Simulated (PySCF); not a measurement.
Gas-phase reaction: Mg + 2 F = MgF₂

Energies from PySCF, thermal terms from the rigid-rotor harmonic-oscillator model, ideal gas at 1 bar. Table values come from the NASA 1993 polynomials. S°(298 K) at PBE0/def2-TZVP differs from the NASA 1993 table for MgF₂ (-10 J/mol/K); whether the harmonic model or the table's entry is off was not settled. † marks an energy on the PBE0/def2-TZVP geometry and frequencies. MP2 and CCSD(T) freeze the core. Open shells (unrestricted): F (multiplicity 2, electronic degeneracy 6); the rest are closed-shell singlets. Spin-orbit splitting is ignored; it lowers the true energy and changes the entropy of F. For Mg the outer core is correlated in a valence basis, which is rough. MP2 isn't extrapolated to the basis-set limit; its ΔH°(298 K) is -1033.7 kJ in def2-SVP and -1056.8 kJ in def2-TZVPP. CCSD(T) isn't extrapolated to the basis-set limit; its ΔH°(298 K) is -954.6 kJ in def2-SVP and -977.6 kJ in def2-TZVPP. The harmonic model lacks anharmonicity and excited electronic states, which grow with temperature; levels with a mode under 35 cm⁻¹ are left out. The table's entry may be an old estimate for MgF₂ (not checked at source).

log10 K (1 bar standard state):

```tsv
T (K)	table	BLYP/def2-TZVP†	CCSD(T)/def2-SVP†	CCSD(T)/def2-TZVPP†	MP2/def2-TZVPP†
500	96.8	94.0	88.1	90.5	98.7
600	78.8	76.3	71.4	73.4	80.3
800	56.2	54.3	50.6	52.1	57.2
1000	42.6	41.0	38.1	39.3	43.4
1600	22.2	21.2	19.3	20.1	22.6
```
Ten kJ in ΔG° is worth 1.04 decades in K at 500 K and 0.33 at 1600 K.
